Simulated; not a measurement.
We look at the energy change on adding H to slab B from H2 (gas). Reaction: cell B + 1/2 H2 (gas) → cell A. The sign is products less reactants.

Cell A: a slab of TiN (rock salt, Fm-3m) cut along (100), 65 atoms, square cell of 8.49 Å (72.1 Å²), symmetry P4mm within 0.02 Å, 7.8 Å thick under 16 Å of vacuum, in-plane vectors held at the crystal's; planes from bottom to top: Ti8N8 × 4 | H, its two faces unlike (dipole correction applied); added, foreign or displaced atoms, above the top plane: H bound to 1 N at 1.03 Å; partly filled levels (a metallic host or states in the gap) with PBE; against B it holds H more, on a cell with 16 atoms a plane; spin state with PBE: no moments, k-point mesh 3×3×1.
```xyz
65
Lattice="8.4941 0.0000 0.0000 0.0000 8.4941 0.0000 0.0000 0.0000 23.3919" Properties=species:S:1:pos:R:3 pbc="T T T"
N      6.3705     4.2470    10.1192
N      6.3705     6.3683     7.9668
N      6.3706     4.2470    14.6592
N      6.3705     6.3656    12.2696
Ti     6.3705     6.3711    10.1539
Ti     6.3705     4.2470     8.1435
Ti     6.3705     6.4783    14.2323
Ti     6.3705     4.2470    12.1452
N      6.3705     8.4941    10.0940
N      6.3705     2.1257     7.9668
N      6.3705     8.4941    14.4108
N      6.3705     2.1285    12.2696
Ti     6.3705     2.1230    10.1539
Ti     6.3705     8.4941     8.1234
Ti     6.3705     2.0157    14.2323
Ti     6.3705     8.4941    12.1992
N      4.2452     2.1217    10.0964
N      4.2492     4.2470     7.9668
N      4.2563     2.1328    14.4054
N      4.2520     4.2470    12.2696
Ti     4.2465     4.2470    10.1539
Ti     4.2343     2.1108     8.1321
Ti     4.1393     4.2470    14.2323
Ti     4.2487     2.1251    12.1936
N      4.2452     6.3724    10.0964
N      4.2513     8.4941     7.9430
N      4.2563     6.3613    14.4054
N      4.2443     8.4941    12.2507
Ti     4.2439     8.4941    10.1460
Ti     4.2343     6.3833     8.1321
Ti     4.2089     8.4941    14.2198
Ti     4.2487     6.3689    12.1936
N      2.1235     4.2470    10.0940
N      2.1235     6.3663     7.9430
N      2.1235     4.2470    14.4108
N      2.1235     6.3732    12.2507
Ti     2.1235     6.3737    10.1460
Ti     2.1235     4.2470     8.1235
Ti     2.1235     6.4087    14.2198
Ti     2.1235     4.2470    12.1992
N      2.1235     8.4941    10.0888
N      2.1235     2.1278     7.9430
N      2.1235     8.4941    14.3969
N      2.1235     2.1208    12.2507
Ti     2.1235     2.1204    10.1460
Ti     2.1235     0.0000     8.1194
Ti     2.1235     2.0854    14.2198
Ti     2.1235     8.4941    12.1894
N      8.4959     2.1217    10.0964
N      8.4919     4.2470     7.9668
N      8.4848     2.1328    14.4054
N      8.4891     4.2470    12.2696
Ti     8.4946     4.2470    10.1539
Ti     8.5068     2.1108     8.1321
Ti     8.6018     4.2470    14.2323
Ti     8.4924     2.1251    12.1936
N      8.4959     6.3724    10.0964
N      8.4898     8.4941     7.9430
N      8.4848     6.3613    14.4054
N      8.4968     8.4941    12.2507
Ti     8.4972     8.4941    10.1460
Ti     8.5068     6.3833     8.1321
Ti     8.5322     8.4941    14.2198
Ti     8.4924     6.3689    12.1936
H      6.3705     4.2470    15.6940
```

Cell B: a slab of TiN (rock salt, Fm-3m) cut along (100), 64 atoms, square cell of 8.49 Å (72.1 Å²), symmetry P4/nmm within 0.02 Å, 6.4 Å thick under 16 Å of vacuum, in-plane vectors held at the crystal's; planes from bottom to top: Ti8N8 × 4; all atoms within 0.5 Å of the crystal's sites, so no reconstruction; partly filled levels (a metallic host or states in the gap) with PBE; spin state with PBE: run without spin, k-point mesh 3×3×1.

Reference: an isolated H2 molecule (singlet) in a box of 11 × 11 × 13 Å.

Plane-wave PAW calculations with the program, its default PAW set, cutoff 420 eV, 500 eV for r2SCAN. The structures are at rest with PBE, within the held lattices; other levels are single points on them. Neutral cells; Fermi-Dirac smearing of at most 0.05 eV in the solids, energies taken to zero width. The lattices are those relaxed with PBE, so at other levels the solids can be strained, which adds to the spread. Larger cells are relaxed from a start prepared with the learned potential CHGNet, on a coarser mesh till forces fall under 0.03 eV/Å, which some starts already meet. A dispersion term (D3(BJ), or D4 for r2SCAN) was computed beside these levels and is taken off wherever the name lacks it. Nuclei at rest; no vibrational terms. Cells are local rest points, mostly with their start's symmetry. Values are for these cell sizes. Cell A has symmetry P4mm within 0.02 Å and got no random move, so less symmetric positions, which may lie lower, weren't tried.

Estimate the value that PBE returns for this input.

0.61 eV, for cell B + 1/2 H2 (gas) → cell A.

How does the value move with the functional?


```json
[
 {"Method": "r2SCAN", "value (eV)": "0.71", "less PBE": "0.10"}
]
```

The levels shown span 0.10 eV, from PBE (0.61) to r2SCAN (0.71).
